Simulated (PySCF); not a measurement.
Gas-phase reaction: 2 BaCl + 3 F₂ → 2 BaF₂ + 2 ClF

Method: PySCF energies plus ideal-gas RRHO corrections (1 bar). The comparison is the NASA 1993 polynomial table, which mixes measured and estimated data. † marks an energy on the PBE0/def2-TZVP geometry and frequencies. MP2 freezes the core. Open shells (unrestricted): BaCl (multiplicity 2); the rest are closed-shell singlets. Ba: scalar-relativistic def2 core potential, no spin-orbit coupling. MP2 isn't extrapolated to the basis-set limit. The table's entry may be an old estimate for BaCl, BaF₂, ClF (not checked at source).

MP2/def2-SVP† gives ΔH°(298 K) = -1319.6 kJ.

Task: What does LDA/def2-TZVP† give, and where does the table lie?

Result: LDA/def2-TZVP†: -1430.7 kJ. Table: -1423.6 kJ.
